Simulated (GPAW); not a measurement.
Band structure of YAl2Ge2 (P1, 5 atoms in the cell).

```yaml
crystal:
  lattice:
    - [4.29086, 0.00000, 0.00000]
    - [-2.14543, 3.71599, 0.00000]
    - [0.00000, 0.00000, 6.62146]
  atoms:
    - { symbol: Y, position: [0.00183, 0.00523, 0.00413] }
    - { symbol: Al, position: [0.66517, 0.33310, 0.34699] }
    - { symbol: Al, position: [0.33122, 0.66646, 0.64768] }
    - { symbol: Ge, position: [0.66820, 0.33701, 0.74238] }
    - { symbol: Ge, position: [0.33358, 0.65820, 0.25881] }
```

Computed with PBEsol, GPAW PAW datasets PBEsol (made by gpaw-setup) (plane waves; GPAW).

Settings: mode = pw; ecut = 600 eV; xc = PBEsol; kpts = 5 5 3; mesh shift (steps) = 0 0 0; occupations.name = fermi-dirac; occupations.width = 0.1 eV; nbands = -11; convergence.density = 1e-05 e/electron; symmetry.symmorphic = false; symmetry.tolerance = 0.0005; maxiter = 150; bandpath_npoints = 40.

The starting cell comes from a database of computed structures (which also holds hypothetical and non-ambient phases and stackings), without a prior relaxation at this level. Its atoms were displaced at random from the sites of space group no. 164.

Levels in eV from the Fermi level, bands 9 to 16:
| point | 9 | 10 | 11 | 12 | 13 | 14 | 15 | 16 |
|---|---|---|---|---|---|---|---|---|
| Γ | -2.55 | -1.09 | -0.51 | -0.45 | 0.49 | 0.55 | 0.57 | 0.68 |
| M | -3.51 | -3.18 | -3.10 | -2.39 | -1.33 | 1.78 | 2.02 | 2.46 |
| K | -5.14 | -3.13 | -3.06 | -2.75 | 1.03 | 2.04 | 2.10 | 2.23 |
| A | -2.04 | -1.98 | -1.79 | -1.70 | -0.72 | 0.20 | 0.25 | 0.50 |
| L | -3.46 | -2.87 | -1.83 | -1.24 | -0.87 | -0.05 | 1.32 | 1.58 |
| H | -4.54 | -3.90 | -2.17 | -2.10 | 0.51 | 0.57 | 1.78 | 3.33 |

Bands cross the Fermi level along this path, so the cell is metallic at this level.
